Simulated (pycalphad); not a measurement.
Source of the numbers: pycalphad with the COST 507 light-alloy database (1999); pressure 1 atm. These are 1990s assessments: newer ones move some temperatures and phases. Phase fractions are per mole of atoms.

**Question.** Compare equilibrium and Scheil-Gulliver solidification of Al-35.76Sn-1.181Zn (wt.%).

**Answer.** Both start at the liquidus, 609 °C. In full equilibrium the last liquid goes at 224 °C (range 385 K), and at 202 °C the alloy holds FCC_A1 + BCT_A5. With no diffusion in the solid (Scheil-Gulliver, steps of 2 K) the liquid lasts to an invariant point at 197 °C (range 412 K), where the last 0.03 of it freezes; the solid then holds FCC_A1 0.88, BCT_A5 0.11, HCP_ZN under 0.01.

```csv
"last step ahead of the change, T (°C)",liquid left there,liquid composition there (wt.%),solids forming below it
609,1.00,"35.8 Sn, 1.2 Zn",FCC_A1
222,0.12,"97.8 Sn, 1.8 Zn",BCT_A5 + FCC_A1
197,0.03,"91.8 Sn, 7.9 Zn",BCT_A5 + FCC_A1 + HCP_ZN
```
Solids once formed stay as they are in this model, so peritectic reactions do not proceed; the changes are located to one step.

FCC_A1 is fcc; HCP_ZN is hcp (Zn); BCT_A5 is bct (Sn).
